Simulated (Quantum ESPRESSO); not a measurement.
CsRb$_{2}$SbCl$_{6}$, space group Fm-3m (No. 225):

```
CELL_PARAMETERS angstrom
      0.00000     5.91512     5.91512
      5.91512     0.00000     5.91512
      5.91512     5.91512     0.00000
ATOMIC_POSITIONS crystal
  Cs 0.50000 0.50000 0.50000
  Rb 0.75000 0.75000 0.75000
  Rb 0.25000 0.25000 0.25000
  Sb 0.00000 0.00000 0.00000
  Cl 0.77491 0.22509 0.22509
  Cl 0.22509 0.77491 0.77491
  Cl 0.22509 0.77491 0.22509
  Cl 0.77491 0.22509 0.77491
  Cl 0.22509 0.22509 0.77491
  Cl 0.77491 0.77491 0.22509
```
The cell comes from the Materials Project (a computed structure). It is CsRb2SbCl6 in Fm-3m; whether this form has been observed was not checked. Stability against distortions was not tested.

```tsv
site	Wyckoff letter	site symmetry
Cs	b	m-3m
Rb	c	-43m
Sb	a	m-3m
Cl	e	4mm
```

Cores are frozen. Against all-electron runs on small test molecules, this scheme's |Vzz| missed by −3 to −9 % on Cl.

Q: Where does symmetry force the field gradient to vanish or to be axial, and what does a PBE PAW density (pw.x of a modified build of Quantum ESPRESSO, JTH datasets) with the all-electron reconstruction of Petrilli and co-workers give?

A: 
| site | by symmetry | Vzz (a.u.) | η_Q |
|---|---|---|---|
| Cs | vanishes (cubic site) | 0 | – |
| Rb | vanishes (cubic site) | 0 | – |
| Sb | vanishes (cubic site) | 0 | – |
| Cl | axial, η = 0 (an axis of order 3 or more) | 0.940 | 0.00 |
